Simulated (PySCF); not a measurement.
SMILES FC(F)(Cl)Cl (PBE0/def2-SVP optimised geometry):

```
5

F     -1.101     0.920     0.000
C     -0.663    -0.328     0.000
F     -1.100    -0.920    -1.098
Cl    -1.304    -1.170     1.412
Cl     1.101    -0.328     0.000
```

Computed with PBE0/def2-TZVP in PySCF 2.14.0.

Task: What are the frontier orbital energies and the dipole moment?

Result: HOMO-2 -10.23 eV, HOMO-1 -9.76 eV, HOMO -9.42 eV, LUMO -0.71 eV, LUMO+1 0.71 eV; dipole moment 0.34 D.

On the same geometry PySCF with PBE/def2-TZVP gives HOMO-2 -8.63 eV, HOMO-1 -8.20 eV, HOMO -7.91 eV, LUMO -1.81 eV, LUMO+1 -0.51 eV; dipole moment 0.25 D.

Meta-Löwdin charges at PBE0/def2-TZVP: F1 -0.24, C2 0.55, F3 -0.24, Cl4 -0.04, Cl5 -0.04.
